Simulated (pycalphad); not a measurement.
All values are pycalphad results on the COST 507 light-alloy database (1999) (1 atm), not direct measurements. The data set is of 1999 and partly superseded. Phase fractions are per mole of atoms.

### Question
Give the equilibrium state of Zn-1.12Cu (at.%) at 475 K.

### Answer
hcp (Zn), fraction 0.963, with 0.63 Cu at.%; hcp, fraction 0.037, with 14.1 Cu at.%.

In Cu-Zn the hcp model also describes the ε phase near CuZn₄.
